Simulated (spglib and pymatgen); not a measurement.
An unreduced description of a crystal follows.

```cif
data_Na2Pd6Si4
_chemical_formula_sum 'Na2 Pd6 Si4'
_space_group_name_H-M_alt 'P 1'
_space_group_IT_number 1
_cell_length_a 5.70869
_cell_length_b 6.66586
_cell_length_c 9.07461
_cell_angle_alpha 81.841
_cell_angle_beta 128.983
_cell_angle_gamma 64.646
loop_
_space_group_symop_operation_xyz
  'x, y, z'
loop_
_atom_site_label
_atom_site_type_symbol
_atom_site_fract_x
_atom_site_fract_y
_atom_site_fract_z
_atom_site_occupancy
Na1 Na 0.19015 0.49386 0.01195 1
Na2 Na 0.62656 0.49386 0.51195 1
Pd1 Pd 0.89066 0.49386 0.22903 1
Pd2 Pd 0.71589 0.99498 0.06067 1
Pd3 Pd 0.71813 0.99274 0.56179 1
Pd4 Pd 0.45650 0.49386 0.79487 1
Pd5 Pd 0.11733 0.99498 0.46211 1
Pd6 Pd 0.11957 0.99274 0.96323 1
Si1 Si 0.79855 0.80606 0.35585 1
Si2 Si 0.36439 0.87408 0.82184 1
Si3 Si 0.42295 0.18166 0.66805 1
Si4 Si 0.12483 0.11364 0.20206 1
```

Q: What is the symmetry of this crystal? Give space group, standard cell and sites.

A: Orthorhombic, point group mm2, Pearson symbol oI24; the primitive cell holds 12 atoms. Sites, in one of the equivalent choices of origin:

Space group Imm2 (No. 44); a = 7.0540 Å, b = 9.7666 Å, c = 5.7087 Å, α = β = γ = 90.00°

```csv
atom,site,symmetry,x,y,z
Na,2a,mm2,0.0000,0.0000,0.0452
Na,2b,mm2,0.0000,0.5000,0.4816
Si,4d,m..,0.5000,0.1901,0.4271
Si,4d,m..,0.0000,0.1561,0.5610
Pd,8e,1,0.2007,0.2506,0.2540
Pd,4c,.m.,0.2829,0.0000,0.4981
```

Structure: Materials Project mp-4276, relaxed with DFT. Analysis: spglib and pymatgen, 0.01 Å.
